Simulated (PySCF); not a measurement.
Computed IR spectrum (relative IR intensity) of a molecule C₂H₄ClFOSi. Coordinates come from a PBE-D3(BJ)/def2-SVP optimisation. One conformer was computed; it need not be the lowest. Level of theory: PBE-D3(BJ)/def2-SVP run with PySCF 2.14.0. Frequencies are harmonic and unscaled.

Lines under 2 % of the strongest are left out, and lines within 2 cm⁻¹ are merged.

| ν (cm⁻¹) | relative intensity |
|---|---|
| 42 | 4.1 |
| 128 | 6.4 |
| 232 | 4.1 |
| 242 | 17 |
| 358 | 3.7 |
| 507 | 45 |
| 649 | 20 |
| 738 | 3.2 |
| 753 | 35 |
| 788 | 50 |
| 842 | 35 |
| 895 | 98 |
| 1219 | 26 |
| 1333 | 11 |
| 1367 | 3.9 |
| 1373 | 3.4 |
| 1729 | 56 |
| 2737 | 100 |

Problem. Pick the molecule that these values belong to.
A. O=C[C@H](F)[SiH2]Cl
B. O[Si@@H](F)/C=C\Cl
C. F[Si@@]1(Cl)CCO1
D. C[Si@@](F)(Cl)C=O

Solution. D, C[Si@@](F)(Cl)C=O
